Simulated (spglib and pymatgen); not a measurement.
Simulated powder pattern, Fe Kα, λ = 1.93735 Å (kinematic, ideal powder, no thermal factors, no anomalous dispersion; the 14 strongest lines at most, above 1 %, up to 2θ = 90°):

```
2θ (°)  I/Imax (%)
------  ----------
27.94           12
39.92           10
49.43          100
57.73           48
65.34          5.4
72.50          4.1
86.12           35
```

### Question
Pick the candidate that matches the pattern.
(A) AuCl, I4₁/amd, origin choice 1 (No. 141), a = b = 6.9037 Å, c = 8.6408 Å, α = β = γ = 90.00°
(B) RbAu, Pm-3m (No. 221), a = b = c = 4.1046 Å, α = β = γ = 90.00°
(C) CsAu, Pm-3m (No. 221), a = b = c = 4.2828 Å, α = β = γ = 90.00°
(D) CuAu3, Pm-3m (No. 221), a = b = c = 4.0129 Å, α = β = γ = 90.00°

### Answer
D, CuAu3, Pm-3m (No. 221), a = b = c = 4.0129 Å, α = β = γ = 90.00°

Other candidates: CsAu, DFT-relaxed, Materials Project mp-2667; RbAu, DFT-relaxed, Materials Project mp-30373; AuCl, DFT-relaxed, Materials Project mp-32780.

Structure: Materials Project mp-2103, relaxed with DFT. Analysis: spglib and pymatgen, 0.01 Å.
